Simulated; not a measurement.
Output of an unnamed-code run (abridged):

```
WARN basis.ecutwfc = 420 eV, the default
WARN dft: RAYON_NUM_THREADS=1 ignored (pool sized by the plan → 1); use --threads N
Pseudopotentials: kind: paw
Pseudopotential: Sr, paw, valence charge 10
Pseudopotential: Si, paw, valence charge 4
Pseudopotential: Ag, paw, valence charge 19
Crystal: 5 atoms, lattice volume = 101.000 Å³
Basis set: ecut = 420 eV, 1993 PW (Γ), exchange–correlation on 90×90×90 points (8 copies of the dense FFT grid, shifted against one another)
Bands: 34, of which v1, the nominal top of the filled ones, is band 28 counted from 1 (27 counted from 0)
Symmetry: 1 space group operations
Space group: P1 (ITA 1), of the structure as read, at distance tolerance 4.7e-5 Å
k-points: 52 of 96 (time reversal used)
PAW frozen core: Sr, regenerated for the run's functional, and the local potential with it
PAW frozen core: Si, regenerated for the run's functional, and the local potential with it
PAW frozen core: Ag, regenerated for the run's functional, and the local potential with it
Initial density: superposition of atomic densities (chi_scale 0.1, normalization cell, long waves kept (reshape's long-wave potential 0.00 eV rms))
Initial wavefunctions: pseudopotential atomic-orbital guess
Eigensolver: davidson
Functional: x = pbesol(κ = 0.804, μ = 0.12345679012345678), c = pbesol(β = 0.046)
SCF iter   1: F=—  HF=-19788.713153 eV  |F-HF|=—  |Δ(HF+E_count)|=         —  Δρ=1.56e-1  dr2=4.33e1  ethr=3.10e-3  ⟨swp⟩=8.3  Hψ=9430  notcnv=0
all-band conjugate gradients solve this SCF's bands
preconditioner: auto → Kerker (q_TF=auto, 2.473 Å⁻¹)
SCF iter   2: F=—  HF=-19783.736215 eV  |F-HF|=—  |Δ(HF+E_count)|=    4.98e0  Δρ=6.16e-2  dr2=9.81e0  ethr=3.10e-3  ⟨swp⟩=3.1  Hψ=4062  notcnv=0  defer=39
SCF iter   3: F=—  HF=-19782.034196 eV  |F-HF|=—  |Δ(HF+E_count)|=    1.70e0  Δρ=2.14e-2  dr2=1.64e0  ethr=3.10e-3  ⟨swp⟩=3.1  Hψ=3290  notcnv=0  defer=54
SCF iter   4: F=—  HF=-19781.636436 eV  |F-HF|=—  |Δ(HF+E_count)|=   3.98e-1  Δρ=4.37e-3  dr2=5.63e-2  ethr=2.94e-3  ⟨swp⟩=3.2  Hψ=2724  notcnv=0  defer=59
SCF iter   5: F=—  HF=-19781.623424 eV  |F-HF|=—  |Δ(HF+E_count)|=   1.30e-2  Δρ=1.44e-3  dr2=3.17e-3  ethr=1.01e-4  ⟨swp⟩=3.4  Hψ=3162  notcnv=0  defer=61
SCF iter   6: F=—  HF=-19781.623049 eV  |F-HF|=—  |Δ(HF+E_count)|=   3.75e-4  Δρ=3.36e-4  dr2=2.41e-4  ethr=5.66e-6  ⟨swp⟩=2.0  Hψ=2547  notcnv=0  defer=60
SCF iter   7: F=—  HF=-19781.623000 eV  |F-HF|=—  |Δ(HF+E_count)|=   4.90e-5  Δρ=1.08e-4  dr2=1.10e-5  ethr=4.30e-7  ⟨swp⟩=2.0  Hψ=2694  notcnv=0  defer=60
SCF iter   8: F=—  HF=-19781.623072 eV  |F-HF|=—  |Δ(HF+E_count)|=   7.16e-5  Δρ=4.94e-5  dr2=1.93e-6  ethr=1.97e-8  ⟨swp⟩=2.0  Hψ=3087  notcnv=0  defer=60
SCF iter   9: F=—  HF=-19781.623072 eV  |F-HF|=—  |Δ(HF+E_count)|=   3.52e-7  Δρ=9.09e-6  dr2=1.00e-7  ethr=3.45e-9  ⟨swp⟩=2.0  Hψ=3003  notcnv=0  defer=60
SCF iter  10: F=-19781.623072 eV  HF=-19781.623072 eV  |F-HF|=3.59e-9  |Δ(HF+E_count)|=   6.89e-9  Δρ=2.83e-6  dr2=1.42e-8  ethr=1.79e-10  ⟨swp⟩=13.0  Hψ=8624  notcnv=0
SCF 1 converged in 10 iterations: F = -19781.623072 eV  dr2 = 1.42e-8
SCF converged after 10 iterations
Free energy (F): -19781.623072 eV
Harris-Foulkes:  -19781.623072 eV  (|F-HF|=3.59e-9)
Internal energy: -19781.613879 eV  (E = F + TS)
E sigma→0 (E₀):  -19781.618475 eV
Entropy (-TS):   -0.009193 eV (-1.839 meV/atom)
Fermi energy:    11.177435 eV
--- Per-component energies (eV) ---
  E_band       = -727.287123
  E_kinetic    = 1246.776000
  E_local      = -7135.243589  (includes V_loc(G=0)·N_el)
  E_nonlocal   = 345.793631
  E_hartree    = 3255.209966
  E_xc         = -602.746674
  E_vxc        = -654.230078  (∫ρ·V_xc dr)
  E_paw        = -11407.843614  (= ΣΔE_a)
  E_vpaw       = -1040.804981  (= ΣTr[D̂ρ^β])
  E_aug_tail   = 0.000778  (compensation charges beyond the density's cutoff)
  E_ewald      = -5484.403327
  E_core_change = 0.842950  (= ΣΔE_core)
  E_smearing   = -0.009193  (= −TS)
  E_closure    = 0.000000  (closes the sum)
  Σ components = -19781.623072   (vs F -19781.623072, Δ=0.00e0)
--- Forces (eV/Å), atoms counted from 1 ---
  atom   1  Sr    -0.03765141     0.17697593     0.12236958
  atom   2  Si    -0.13130671    -0.24011046    -0.02902515
  atom   3  Si    -0.09621196    -0.26498662    -0.17954361
  atom   4  Ag     0.12419936     0.20452924     0.14617867
  atom   5  Ag     0.14096915     0.12360560    -0.05996636
  max |Σ_I F_I| component: 1.37e-5 eV/Å
--- Stress (GPa, compression-positive) ---
       -2.564826      -0.080560      -0.088853
       -0.080560      -2.528635       0.006012
       -0.088853       0.006012      -2.423998
  P = ⅓ Tr σ = -2.5058 GPa (-25.058 kbar)
  The stress holds the Pulay correction. Without it, at fixed plane waves, as pw.x and ABINIT print it: P = -2.5372 GPa
--- Band table (eV; the first three rows and the last of 52) ---
  k-point 0: bands = ["-81.1628", "-81.1577", "-44.6664", "-44.6541", "-44.6509", "-44.6318", "-44.6175", "-44.6012", "-23.3987", "-5.5493", "-5.4683", "-5.4637", "1.3153", "3.8405", "5.0979", "5.4761", "5.6396", "5.6766", "6.5551", "6.5782", [...]
  k-point 1: bands = ["-81.1625", "-81.1581", "-44.6665", "-44.6518", "-44.6478", "-44.6302", "-44.6235", "-44.6025", "-23.3965", "-5.5430", "-5.5031", "-5.4925", "1.6582", "3.9429", "5.2846", "5.5083", "5.7665", "5.8651", "6.1902", "6.5625", [...]
  k-point 2: bands = ["-81.1619", "-81.1586", "-44.6670", "-44.6537", "-44.6472", "-44.6335", "-44.6199", "-44.6015", "-23.3922", "-5.5565", "-5.5421", "-5.5313", "2.2037", "4.1038", "5.2740", "5.8394", "5.8765", "6.0493", "6.2349", "6.4464", [...]
  k-point 51: bands = ["-81.1628", "-81.1577", "-44.6664", "-44.6541", "-44.6509", "-44.6318", "-44.6175", "-44.6012", "-23.3984", "-5.5757", "-5.4666", "-5.4621", "2.0640", "2.8620", "5.1716", "5.4860", "5.6364", "5.6551", "6.0873", "6.4942", [...]
```

The structure:

```
CELL_PARAMETERS angstrom
     -2.19176     2.19176     5.25626
      2.19176    -2.19176     5.25626
      2.19176     2.19176    -5.25626
ATOMIC_POSITIONS crystal
  Sr 0.99280 0.00080 0.99900
  Si 0.62409 0.61845 0.01531
  Si 0.39872 0.39303 0.01093
  Ag 0.73510 0.24204 0.48545
  Ag 0.24928 0.74569 0.48931
```

Task: What input produced this log?

Result: Other spellings and defaults could give the same log, and not every line can be read from it. The input that was run (DFT, PBEsol, plane waves, PAW files made with PBE):

Input for the unnamed code:
```yaml
# Sr(SiAg)2
crystal:
  lattice:
    - [-2.191755, 2.191755, 5.256255]
    - [2.191755, -2.191755, 5.256255]
    - [2.191755, 2.191755, -5.256255]
  atoms:
    - { symbol: Sr, position_ang: [0.015334, -0.019695, -0.028415] }
    - { symbol: Si, position_ang: [0.021188, 0.045937, 6.450629] }
    - { symbol: Si, position_ang: [0.011458, 0.036445, 4.104200] }
    - { symbol: Ag, position_ang: [-0.016684, 2.144637, 2.584448] }
    - { symbol: Ag, position_ang: [2.160463, -0.015572, 2.657904] }
kpoints:
  mp_grid:
    grid: [4, 4, 6]
hamiltonian:
  xc: pbesol
  pseudopotentials:
    paw: { folder: ./paw }
    kind: paw
scf:
  occupations:
    method: fermi_dirac
    width: 0.05
output:
  forces: true
  eigenvalues: true
  stress: true
```

The starting cell comes from a database of computed structures (which also holds hypothetical and non-ambient phases and stackings), without a prior relaxation at this level. Its atoms were displaced at random from the sites of space group no. 139. The unnamed code's pressure includes its estimate of the finite-basis (Pulay) stress.

The unnamed code is a quantum-chemistry and plane-wave program.
